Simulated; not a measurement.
Input (CCSD(T)/aug-cc-pVDZ):

Input for the program:
```yaml
crystal:
  periodic: [false, false, false]
  atoms:
    - {symbol: C, position_ang: [-1.95561335, 0.91234302, 0.81346032]}
    - {symbol: C, position_ang: [-0.83835130, -0.09505271, 0.53070346]}
    - {symbol: C, position_ang: [-1.41682695, -1.34774338, -0.13312180]}
    - {symbol: C, position_ang: [0.30433600, 0.51360752, -0.28916465]}
    - {symbol: C, position_ang: [1.69255718, -0.20615224, -0.15758550]}
    - {symbol: O, position_ang: [2.65769323, 0.32887307, -0.88130629]}
    - {symbol: H, position_ang: [-2.39856200, 1.26822540, -0.12283843]}
    - {symbol: H, position_ang: [-1.57021640, 1.78510526, 1.34636537]}
    - {symbol: H, position_ang: [-2.76094804, 0.47329768, 1.41610622]}
    - {symbol: H, position_ang: [-0.41278210, -0.39889102, 1.49783661]}
    - {symbol: H, position_ang: [-2.17185107, -1.82992771, 0.49911039]}
    - {symbol: H, position_ang: [-1.89439529, -1.08762597, -1.08428547]}
    - {symbol: H, position_ang: [-0.62753000, -2.06977313, -0.34339139]}
    - {symbol: H, position_ang: [0.03840978, 0.53552633, -1.35396391]}
    - {symbol: H, position_ang: [0.47034336, 1.55447618, 0.01295147]}
    - {symbol: H, position_ang: [1.87219344, -0.21799120, 0.97278530]}
    - {symbol: H, position_ang: [1.47718312, -1.30541985, -0.37597674]}
basis:
  gaussian:
    orbitals: aug-cc-pVDZ
total_charge: -1
magnetization: {spin_polarized: false}
correlation: {method: ccsd_t, electrons: outside_noble_gas}
output: {forces: true}
```

Output:

```
Functional definition: HF
integrals: 1.65 GiB planned
2332 factors; integrals over basis functions are off by at most 6.1e-4 eV
1.16 GiB of device memory are held for the factors and their scratch space
mean field: 1.51 GiB planned
mean field evaluation 1: about -7358.0028 eV, gradient 4.3e1 eV
mean field evaluation 2: about -7358.0193 eV, gradient 4.3e1 eV
mean field evaluation 4: about -7363.0136 eV, gradient 6.8e0 eV
mean field evaluation 8: about -7363.1373 eV, gradient 3.6e-1 eV
mean field evaluation 16: about -7358.0016 eV, gradient 4.3e1 eV
mean field -7363.13793312 eV, -270.5903281279 hartree, gradient 1.3e-6 eV, S^2 0.000000; 0 other end points of the search recorded, 0 dependent functions left out
6 core orbitals not correlated
reference -7363.13793312 eV, -270.5903281279 hartree; 19, 19 occupied and 212, 212 virtual orbitals, 2332 factors
densities: 11.69 GiB planned
second order -26.61896281 eV of doubles, -0.00000000 eV of singles
coupled cluster: 10.86 GiB planned
cycle   1  -27.48570863 eV  change   -8.7e-1 eV  update   1.4e-1
cycle   2  -28.13835174 eV  change   -6.5e-1 eV  update   4.7e-2
cycle   3  -28.36118109 eV  change   -2.2e-1 eV  update   3.3e-2
cycle   4  -28.39059598 eV  change   -2.9e-2 eV  update   1.1e-2
cycle   5  -28.38429143 eV  change    6.3e-3 eV  update   8.6e-3
cycle   6  -28.38240674 eV  change    1.9e-3 eV  update   4.7e-3
cycle   7  -28.38295104 eV  change   -5.4e-4 eV  update   3.0e-3
cycle   8  -28.38320176 eV  change   -2.5e-4 eV  update   1.8e-3
cycle   9  -28.38290693 eV  change    2.9e-4 eV  update   8.5e-4
cycle  10  -28.38293489 eV  change   -2.8e-5 eV  update   4.3e-4
cycle  11  -28.38313733 eV  change   -2.0e-4 eV  update   2.5e-4
cycle  12  -28.38313211 eV  change    5.2e-6 eV  update   1.3e-4
cycle  13  -28.38299768 eV  change    1.3e-4 eV  update   6.7e-5
cycle  14  -28.38300160 eV  change   -3.9e-6 eV  update   3.4e-5
cycle  15  -28.38297691 eV  change    2.5e-5 eV  update   1.9e-5
cycle  16  -28.38295846 eV  change    1.8e-5 eV  update   1.0e-5
cycle  17  -28.38295227 eV  change    6.2e-6 eV  update   5.2e-6
perturbative correction -1.01836288 eV, -0.0374241454 hartree
the calculation of the forces begins
1.16 GiB of device memory are held for the factors and their scratch space
Total energy: -7392.53924827 eV, -271.6708065307 hartree
Atom 0 at    -1.955613     0.912343     0.813460 Å, force     0.055005    -0.066974    -0.025397 eV/Å
Atom 1 at    -0.838351    -0.095053     0.530703 Å, force     0.023126    -0.023074    -0.014713 eV/Å
Atom 2 at    -1.416827    -1.347743    -0.133122 Å, force     0.037596     0.090924     0.034436 eV/Å
Atom 3 at     0.304336     0.513608    -0.289165 Å, force     0.110316    -0.137139     0.042081 eV/Å
Atom 4 at     1.692557    -0.206152    -0.157585 Å, force    -0.947284    -0.500091     0.663916 eV/Å
Atom 5 at     2.657693     0.328873    -0.881306 Å, force     1.065413     0.559989    -0.771017 eV/Å
Atom 6 at    -2.398562     1.268225    -0.122838 Å, force    -0.185457     0.147846    -0.430719 eV/Å
Atom 7 at    -1.570216     1.785105     1.346365 Å, force     0.177710     0.386875     0.244169 eV/Å
Atom 8 at    -2.760948     0.473298     1.416106 Å, force    -0.325350    -0.194516     0.251845 eV/Å
Atom 9 at    -0.412782    -0.398891     1.497837 Å, force     0.166200    -0.136798     0.421857 eV/Å
Atom 10 at    -2.171851    -1.829928     0.499110 Å, force    -0.315777    -0.205349     0.279192 eV/Å
Atom 11 at    -1.894395    -1.087626    -1.084285 Å, force    -0.206913     0.136054    -0.419314 eV/Å
Atom 12 at    -0.627530    -2.069773    -0.343391 Å, force     0.342816    -0.342748    -0.091703 eV/Å
Atom 13 at     0.038410     0.535526    -1.353964 Å, force    -0.131875     0.000079    -0.482947 eV/Å
Atom 14 at     0.470343     1.554476     0.012951 Å, force     0.078329     0.473999     0.148081 eV/Å
Atom 15 at     1.872193    -0.217991     0.972785 Å, force     0.073812     0.032500     0.223618 eV/Å
Atom 16 at     1.477183    -1.305420    -0.375977 Å, force    -0.017666    -0.221576    -0.073386 eV/Å
Dipole moment:    -1.985876    -0.219625     0.626101 e Å
```

It need not be the lowest isomer of its formula. Whether it binds its extra electron was not tested at this geometry.
